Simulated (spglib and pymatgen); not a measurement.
A powder of Sr$_{2}$Ti(SiO$_{4}$)$_{2}$ is tetragonal.

Simulated powder pattern, Cu Kα, λ = 1.54184 Å (kinematic, ideal powder, no thermal factors, no anomalous dispersion; the 18 strongest lines at most, above 1 %, up to 2θ = 90°):

```
2θ (°)  I/Imax (%)
------  ----------
17.36          6.8
22.86          9.4
27.32           42
29.31          100
29.77          9.5
33.38           28
35.13           13
42.66           20
43.98           18
45.33          8.0
47.62           16
47.93          7.4
48.89           12
49.24           14
57.50          7.6
59.49           11
61.57          8.7
71.96          8.2
```

Problem. Index the lines and give the lattice centring and cell parameters.

Solution. Centring P, a = b = 8.488 Å, c = 5.109 Å, α = β = γ = 90.00°. Lines: 17.36° (001), 22.86° (111), 27.32° (201), 29.31° (211), 29.77° (220), 33.38° (310), 35.13° (002), 42.66° (212), 43.98° (410), 45.33° (330), 47.62° (411), 47.93° (420), 48.89° (331), 49.24° (312), 57.50° (412), 59.49° (213), 61.57° (521), 71.96° (413). The structure behind the pattern has space group P4bm (No. 100); the lines alone need not fix it.

Coordinates from mp-1192641 of the Materials Project (computed, not measured). Analysis: spglib and pymatgen, 0.01 Å.
